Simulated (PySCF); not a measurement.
Gas-phase reaction: 3 C₂H₆ = 2 C₃H₆ (propylene) + 3 H₂

Computed with PySCF (xtb for GFN2) and rigid-rotor harmonic-oscillator thermochemistry at 1 bar. The comparison is the NASA 1993 polynomial table, which mixes measured and estimated data. † marks an energy on the PBE0/def2-TZVP geometry and frequencies; other levels use their own. All species are closed-shell singlets.

Levels: a) M06-2X/def2-TZVP†; b) GFN2-xTB; c) PBE0/def2-SVP†; d) ωB97X-V/def2-TZVP†.

Order the levels by the distance of their ΔH°(298 K) from the table for this reaction, closest first.

a (+4 kJ), d (+30 kJ), c (+64 kJ), b (+84 kJ)

The table gives 291 kJ. The order holds for this reaction alone, and for the 1993 entries, some of which have been revised since.
